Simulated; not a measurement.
## (AlSb)3(CdSe)1 [001] superlattice, started as zinc blende: phonons and vibrational spectra

Wanted: phonon frequencies of (AlSb)3(CdSe)1 [001] superlattice, started as zinc blende and what follows from them.

Method: DFT PBEsol, scalar-relativistic, plane waves, PAW.

This is a report of a sequence of runs, with most program output left out.

The structure was built from a prototype and need not be the compound's stable phase.

### 1. The starting structure

The structure is orthorhombic, space group Pmm2 (No. 25). Conventional cell: a = 4.326 Å, b = 4.326 Å, c = 12.235 Å, α = 90.00°, β = 90.00°, γ = 90.00°. Nearest to Al lie 2 Se at 2.65 Å and 2 Sb at 2.65 Å. Nearest to Al lie 4 Sb at 2.65 Å. Nearest to Cd lie 2 Sb at 2.65 Å and 2 Se at 2.65 Å. Sb has 4 Al at 2.65 Å nearest. Sb has 4 Al at 2.65 Å nearest. Farther neighbours and most contacts between anions are not listed.

### 2. Rough relaxation

A rough relaxation comes first, because large forces or stress need no tight tolerances yet.

Input file input.yaml:

```yaml
crystal:
  lattice:
    - [3.05875, 3.05875, 0.0]
    - [-3.05875, 3.05875, 0.0]
    - [0.0, 0.0, 12.235]
  atoms:
    - { symbol: Al, position: [0.0, 0.0, 0.0] }
    - { symbol: Al, position: [0.5, 0.5, 0.25] }
    - { symbol: Al, position: [0.0, 0.0, 0.5] }
    - { symbol: Cd, position: [0.5, 0.5, 0.75] }
    - { symbol: Sb, position: [0.5, 0.0, 0.125] }
    - { symbol: Sb, position: [0.0, 0.5, 0.375] }
    - { symbol: Sb, position: [0.5, 0.0, 0.625] }
    - { symbol: Se, position: [0.0, 0.5, 0.875] }
kpoints:
  mp_grid: { grid: [6, 6, 2] }
hamiltonian:
  xc: pbesol
scf:
  occupations: { method: gaussian, width: 0.1 }
output:
  forces: true
  stress: true
  eigenvalues: true
relax:
  adjacent_minimum: "off"
  f_tol: 0.05
  max_steps: 80
  cell: { stress_tol: 0.5 }
```

On the command line:

```console
$ dft run input.yaml --threads 8 --pin off --max-ram 14336MiB --backend cpu --events-out ev --progress --plain --runs-dir out
```

It took 25 s on 8 threads of Arm Neoverse V2, shared host; peak memory 0.99 GiB.

Relaxation path:

| step | energy less that of the first step (eV) | largest force component (eV/Å) | pressure (GPa) | volume (Å³) |
| --- | --- | --- | --- | --- |
| 1 | 0.0000 | 1.3414 | 0.79 | 228.94 |
| 2 | -0.1629 | 0.4332 | -0.26 | 232.41 |
| 3 | -0.1834 | 0.0681 | -0.03 | 231.35 |
| 4 | -0.1840 | 0.0544 | 0.00 | 231.31 |
| 5 | -0.1843 | 0.0056 | 0.01 | 231.20 |
| 6* | -0.1848 | 0.0056 | 0.01 | 231.20 |

Relaxation steps marked * repeat the geometry before them on a plane-wave basis chosen anew for their cell, so energy and pressure can jump there.

Forces are held to the 4 operations that the run works with; a distortion that breaks them can't arise in this run.

| conventional cell, symmetrised | before | after | change |
| --- | --- | --- | --- |
| a (Å) | 4.326 | 4.351 | +0.6 % |
| b (Å) | 4.326 | 4.355 | +0.7 % |
| c (Å) | 12.235 | 12.203 | -0.3 % |
| volume (Å³/atom) | 28.62 | 28.90 | +1.0 % |

The atoms that moved most (Å, as changes of fractional coordinates times the final cell):

| atom | dx | dy | dz | length |
| --- | --- | --- | --- | --- |
| Se8 | 0.000 | 0.000 | 0.195 | 0.195 |
| Sb5 | 0.000 | 0.000 | -0.074 | 0.074 |
| Cd4 | 0.000 | 0.000 | 0.064 | 0.064 |
| Sb6 | 0.000 | 0.000 | -0.048 | 0.048 |
| Al1 | 0.000 | 0.000 | -0.043 | 0.043 |
| Al2 | 0.000 | 0.000 | -0.043 | 0.043 |
| Sb7 | 0.000 | 0.000 | -0.042 | 0.042 |
| Al3 | 0.000 | 0.000 | -0.009 | 0.009 |

Numbers from this step:

- pressure: 0.006328 GPa
- volume per atom: 28.90 Å³
- gap on the k-mesh: 0 eV

In this step the volume went from 28.62 to 28.90 Å³/atom.

### 3. Relaxation

Harmonic phonons are second derivatives at a point where the forces vanish, and they are wanted at zero stress, so atoms and cell are relaxed first.

Input file input.yaml:

```yaml
crystal:
  lattice:
    - [3.0791673803, 3.0791673803, 0.0]
    - [-3.0764594533, 3.0764594533, 0.0]
    - [0.0, 0.0, 12.203172626]
  atoms:
    - { symbol: Al, position: [0.0, 0.0, -0.0035421068] }
    - { symbol: Al, position: [0.5, 0.5, 0.2465158596] }
    - { symbol: Al, position: [0.0, 0.0, 0.499283142] }
    - { symbol: Cd, position: [0.5, 0.5, 0.7552357991] }
    - { symbol: Sb, position: [0.5, 0.0, 0.1189396393] }
    - { symbol: Sb, position: [0.0, 0.5, 0.3710386815] }
    - { symbol: Sb, position: [0.5, 0.0, 0.6215815342] }
    - { symbol: Se, position: [0.0, 0.5, 0.8909474511] }
kpoints:
  mp_grid: { grid: [8, 8, 4] }
hamiltonian:
  xc: pbesol
scf:
  occupations: { method: gaussian, width: 0.1 }
output:
  forces: true
  stress: true
  eigenvalues: true
relax:
  adjacent_minimum: "off"
  f_tol: 0.005
  max_steps: 80
  cell: { stress_tol: 0.05 }
```

The job ended after 40 s (8 threads; peak memory 1.3 GiB; 5.1 min of CPU time).

The steps of the relaxation:

| step | energy less that of the first step (eV) | largest force component (eV/Å) | pressure (GPa) | volume (Å³) |
| --- | --- | --- | --- | --- |
| 1 | 0.0000 | 0.0295 | -0.02 | 231.20 |
| 2 | -0.0001 | 0.0226 | 0.02 | 231.08 |
| 3 | -0.0001 | 0.0016 | 0.00 | 231.17 |
| 4* | -0.0001 | 0.0016 | 0.00 | 231.17 |

Relaxation steps marked * repeat the geometry before them on a plane-wave basis chosen anew for their cell, so energy and pressure can jump there.

The run keeps the 4 symmetry operations that it works with, so distortions that break them were not tested.

| conventional cell, symmetrised | before | after | change |
| --- | --- | --- | --- |
| a (Å) | 4.351 | 4.352 | +0.0 % |
| b (Å) | 4.355 | 4.353 | -0.0 % |
| c (Å) | 12.203 | 12.205 | +0.0 % |
| volume (Å³/atom) | 28.90 | 28.90 | -0.0 % |

The relaxed structure:

```cif
data_structure
_symmetry_space_group_name_H-M 'P 1'
_symmetry_Int_Tables_number 1
_cell_length_a 4.3516
_cell_length_b 4.3526
_cell_length_c 12.2046
_cell_angle_alpha 90.000
_cell_angle_beta 90.000
_cell_angle_gamma 90.000
_cell_volume 231.17
loop_
_atom_site_label
_atom_site_type_symbol
_atom_site_fract_x
_atom_site_fract_y
_atom_site_fract_z
_atom_site_occupancy
Al1 Al 0.00000 0.00000 0.99654 1
Al2 Al 0.50000 0.50000 0.24651 1
Al3 Al 0.00000 0.00000 0.49934 1
Cd4 Cd 0.50000 0.50000 0.75477 1
Sb5 Sb 0.50000 0.00000 0.11899 1
Sb6 Sb 0.00000 0.50000 0.37116 1
Sb7 Sb 0.50000 0.00000 0.62163 1
Se8 Se 0.00000 0.50000 0.89106 1
```

Numbers from this step:

* pressure: -5.45e-4 GPa

In this step the volume went from 28.90 to 28.90 Å³/atom.

### 4. Tight relaxation

Phonons need a cell at rest on their own settings, so the relaxation is repeated with tight tolerances on forces and stress, using the mesh and the filling of the phonon run that follows.

Input file input.yaml:

```yaml
crystal:
  lattice:
    - [3.0770634195, 3.0770634195, 0.0]
    - [-3.077775339, 3.077775339, 0.0]
    - [0.0, 0.0, 12.2045797755]
  atoms:
    - { symbol: Al, position: [0.0, 0.0, -0.0034592407] }
    - { symbol: Al, position: [0.5, 0.5, 0.2465079733] }
    - { symbol: Al, position: [0.0, 0.0, 0.499337388] }
    - { symbol: Cd, position: [0.5, 0.5, 0.7547690385] }
    - { symbol: Sb, position: [0.5, 0.0, 0.1189894365] }
    - { symbol: Sb, position: [0.0, 0.5, 0.3711612854] }
    - { symbol: Sb, position: [0.5, 0.0, 0.6216302203] }
    - { symbol: Se, position: [0.0, 0.5, 0.8910638987] }
kpoints:
  mp_grid: { grid: [8, 8, 4] }
hamiltonian:
  xc: pbesol
scf:
  occupations: { method: methfessel_paxton, width: 0.2 }
output:
  forces: true
  stress: true
  eigenvalues: true
relax:
  adjacent_minimum: "off"
  f_tol: 0.001
  max_steps: 60
  cell: { stress_tol: 0.01 }
```

Run time: 41 s. Hardware: 8 threads; peak memory 1.3 GiB; 5.3 min of CPU time.

Little changed from the start: no atom moved by 0.005 Å and no cell edge by 0.1 %.

Numbers from this step:

* pressure: -7.29e-4 GPa

The largest force component left is 0.22 meV/Å and the pressure is -0.001 GPa, within the tolerances set. The cell now holds 28.90 Å³/atom.

### 5. Zone-centre response

The zone centre is the only wavevector solved here; it holds the modes that light can see, as far as symmetry allows. No field response is asked, since the mesh shows no gap.

Input file input.yaml:

```yaml
crystal:
  lattice:
    - [3.0770652535, 3.0770652535, 0.0]
    - [-3.0775867157, 3.0775867157, 0.0]
    - [0.0, 0.0, 12.2054046925]
  atoms:
    - { symbol: Al, position: [0.0, 0.0, -0.0035005513] }
    - { symbol: Al, position: [0.5, 0.5, 0.2464775155] }
    - { symbol: Al, position: [0.0, 0.0, 0.4993576481] }
    - { symbol: Cd, position: [0.5, 0.5, 0.7548553812] }
    - { symbol: Sb, position: [0.5, 0.0, 0.1189447585] }
    - { symbol: Sb, position: [0.0, 0.5, 0.3711560044] }
    - { symbol: Sb, position: [0.5, 0.0, 0.6216550168] }
    - { symbol: Se, position: [0.0, 0.5, 0.8910542268] }
kpoints:
  mp_grid: { grid: [8, 8, 4] }
hamiltonian:
  xc: pbesol
scf:
  occupations: { method: methfessel_paxton, width: 0.2 }
output:
  eigenvalues: true
phonons:
  method: dfpt
```

Elapsed: 4.3 min, on 8 threads; peak memory 4.3 GiB.

Numbers from this step:

```yaml
sum_rule_residual_before_enforcement: 4.98e-5 eV/Å²
point_group: mm2
highest_optical_mode_at_the_zone_centre_no_lo_to_term: 331.9 cm⁻¹
lowest_optical_zone_centre_mode: 30.37 cm⁻¹
```

Patterns of degenerate modes are one choice out of their space. Modes at Γ, with each element's share of the kinetic energy:

| mode | frequency (cm⁻¹) | symmetry | Al % | Cd % | Sb % | Se % |
| --- | --- | --- | --- | --- | --- | --- |
| 1 | 0.0 | acoustic | 13 | 18 | 57 | 12 |
| 2 | 0.0 | acoustic | 13 | 18 | 57 | 12 |
| 3 | 0.0 | acoustic | 13 | 18 | 57 | 12 |
| 4 | 30.4 | B2 | 8 | 34 | 51 | 8 |
| 5 | 38.7 | B1 | 7 | 51 | 30 | 13 |
| 6 | 53.1 | B1 | 16 | 7 | 76 | 1 |
| 7 | 53.3 | B2 | 19 | 0 | 73 | 8 |
| 8 | 58.4 | B1 | 18 | 0 | 82 | 0 |
| 9 | 69.5 | B2 | 26 | 0 | 30 | 44 |
| 10 | 89.4 | A1 | 6 | 35 | 59 | 0 |
| 11 | 105.5 | A1 | 10 | 5 | 55 | 30 |
| 12 | 136.9 | B1 | 0 | 24 | 2 | 74 |
| 13 | 151.4 | A1 | 0 | 1 | 74 | 26 |
| 14 | 156.5 | A1 | 2 | 42 | 29 | 26 |
| 15 | 179.1 | B2 | 0 | 48 | 52 | 0 |
| 16 | 233.0 | B2 | 72 | 0 | 0 | 28 |
| 17 | 277.6 | B2 | 81 | 0 | 19 | 0 |
| 18 | 291.9 | B2 | 81 | 0 | 19 | 0 |
| 19 | 299.0 | B1 | 82 | 0 | 18 | 0 |
| 20 | 303.4 | A1 | 84 | 0 | 14 | 3 |
| 21 | 308.5 | B1 | 82 | 0 | 18 | 0 |
| 22 | 318.1 | B1 | 82 | 0 | 18 | 0 |
| 23 | 326.1 | A1 | 89 | 0 | 9 | 2 |
| 24 | 331.9 | A1 | 95 | 0 | 3 | 1 |

Displacements in mode 4 (30.4 cm⁻¹), the largest set to 1:
```
Al1 -0.67  0.67  0.00
Al2 -0.51  0.51  0.00
Al3 -0.50  0.50  0.00
Cd4  1.00 -1.00  0.00
Sb5 -0.54  0.54  0.00
Sb6 -0.54  0.54  0.00
Sb7  0.90 -0.90  0.00
Se8 -0.57  0.57  0.00
```

Displacements in mode 12 (136.9 cm⁻¹), the largest set to 1:
```
Al1 -0.01 -0.01  0.00
Al2  0.01  0.01  0.00
Al3 -0.07 -0.07  0.00
Cd4 -0.48 -0.48  0.00
Sb5 -0.13 -0.13  0.00
Sb6 -0.02 -0.02  0.00
Sb7 -0.04 -0.04  0.00
Se8  1.00  1.00  0.00
```

Before it was imposed, the acoustic sum rule was missed by 5.0e-5 eV/Å². Small misses are needed for a sound result but don't prove that mesh and cutoff are converged. The lowest optical mode is real, 30.4 cm⁻¹.

### 6. Another isotope, element Cd, natural mass 112.414 amu

An isotope changes the mass and not the force constants, so no new electronic calculation is needed; the shifts show which modes move this element.

The same force constants with the mass of Cd changed from 112.414 to 115.905 u (phonopy, no LO-TO term). Both lists are sorted by frequency; levels can cross, so a row need not hold one and the same mode. Modes under 3 cm⁻¹ are left out. Isotope shifts, by row:

| q | rank | natural mass (cm⁻¹) | changed mass (cm⁻¹) |
| --- | --- | --- | --- |
| 0 0 0 | 4 | 30.37 | 30.21 |
| 0 0 0 | 5 | 38.68 | 38.38 |
| 0 0 0 | 6 | 53.12 | 53.06 |
| 0 0 0 | 7 | 53.33 | 53.33 |
| 0 0 0 | 8 | 58.36 | 58.36 |
| 0 0 0 | 9 | 69.45 | 69.44 |
| 0 0 0 | 10 | 89.42 | 88.94 |
| 0 0 0 | 11 | 105.5 | 105.4 |
| 0 0 0 | 12 | 136.9 | 136.4 |
| 0 0 0 | 13 | 151.4 | 151.4 |
| 0 0 0 | 14 | 156.5 | 155.5 |
| 0 0 0 | 15 | 179.1 | 177.8 |
| 0 0 0 | 16 | 233 | 233 |
| 0 0 0 | 17 | 277.6 | 277.5 |
| 0 0 0 | 18 | 291.9 | 291.9 |
| 0 0 0 | 19 | 299 | 299 |
| 0 0 0 | 20 | 303.4 | 303.4 |
| 0 0 0 | 21 | 308.5 | 308.5 |
| 0 0 0 | 22 | 318.1 | 318.1 |
| 0 0 0 | 23 | 326.1 | 326.1 |
| 0 0 0 | 24 | 331.9 | 331.9 |

A mode of this element alone would shift by -1.52 %. The highest zone-centre frequency without the field goes from 331.9 to 331.9 cm⁻¹ (+0.0 %). The product of the frequency ratios over all optical modes at Γ is 0.963; the product rule, (m/m′)^(3k/2) (M′/M)^(3/2) with k = 1 such atoms and M the mass of the cell, gives 0.963.

### 7. Another isotope, element Sb, natural mass 121.76 amu

The same for Sb, from 121.76 to 122.90 u.

The same force constants with the mass of Sb changed from 121.760 to 122.904 u (phonopy, no LO-TO term). Both lists are sorted by frequency; levels can cross, so a row need not hold one and the same mode. Modes under 3 cm⁻¹ are left out. Isotope shifts, by row:

| q | rank | natural mass (cm⁻¹) | changed mass (cm⁻¹) |
| --- | --- | --- | --- |
| 0 0 0 | 4 | 30.37 | 30.29 |
| 0 0 0 | 5 | 38.68 | 38.63 |
| 0 0 0 | 6 | 53.12 | 52.93 |
| 0 0 0 | 7 | 53.33 | 53.15 |
| 0 0 0 | 8 | 58.36 | 58.14 |
| 0 0 0 | 9 | 69.45 | 69.35 |
| 0 0 0 | 10 | 89.42 | 89.17 |
| 0 0 0 | 11 | 105.5 | 105.2 |
| 0 0 0 | 12 | 136.9 | 136.9 |
| 0 0 0 | 13 | 151.4 | 150.9 |
| 0 0 0 | 14 | 156.5 | 156.3 |
| 0 0 0 | 15 | 179.1 | 178.7 |
| 0 0 0 | 16 | 233 | 233 |
| 0 0 0 | 17 | 277.6 | 277.3 |
| 0 0 0 | 18 | 291.9 | 291.7 |
| 0 0 0 | 19 | 299 | 298.7 |
| 0 0 0 | 20 | 303.4 | 303.2 |
| 0 0 0 | 21 | 308.5 | 308.2 |
| 0 0 0 | 22 | 318.1 | 317.9 |
| 0 0 0 | 23 | 326.1 | 325.9 |
| 0 0 0 | 24 | 331.9 | 331.8 |

A mode of this element alone would shift by -0.47 %. The highest zone-centre frequency without the field goes from 331.9 to 331.8 cm⁻¹ (-0.0 %). The product of the frequency ratios over all optical modes at Γ is 0.966; the product rule, (m/m′)^(3k/2) (M′/M)^(3/2) with k = 3 such atoms and M the mass of the cell, gives 0.967.

### 8. Isotope substitution, element Se, natural mass 78.971 amu

The same for Se, from 78.97 to 81.92 u.

A mode of this element alone would shift by -1.81 %. The highest zone-centre frequency without the field goes from 331.9 to 331.8 cm⁻¹ (-0.0 %). The product of the frequency ratios over all optical modes at Γ is 0.953; the product rule, (m/m′)^(3k/2) (M′/M)^(3/2) with k = 1 such atoms and M the mass of the cell, gives 0.953.

### 9. Results

```
space group after relaxation (within 0.01 Å)            : Pmm2
volume per atom                                         : 28.9 Å³
electronic character                                    : no gap on this mesh
highest optical mode at the zone centre (no LO-TO term) : 332 cm⁻¹
lowest optical zone-centre mode                         : 30.4 cm⁻¹
imaginary modes at Γ (the only wavevector solved)       : none
```

**Reading.** The structure is stable against zone-centre distortions, since no mode there is imaginary; runs at other wavevectors are not part of this account. The optical modes at Γ span 30 to 332 cm⁻¹. The dispersion is not part of this account. The highest mode in this list at Γ, 331.9 cm⁻¹, is mostly motion of Al (95 % of the kinetic energy). With no gap, or one that is small against the smearing, the frequencies hang on the k mesh and the smearing, most of all near Kohn anomalies. A semilocal functional can close a gap that the real compound would have, so the metallic treatment may be an artefact of the level. Spin-orbit coupling is left out, which can matter for the heavy elements here. The starting cell was built on a prototype and not taken from a measurement, so the phase need not exist. These are harmonic frequencies at zero temperature: anharmonic shifts, linewidths and thermal expansion are left out.

[Logs are printed without paths, hosts, clocks, repeated set-up lines and the standing remarks that a program may print on its own settings, such as how far it seeks lower states.]

[Hosts, paths, dates, database ids (printed as entryN), source tags and the programs' standing remarks are cut or masked in the printed files.]
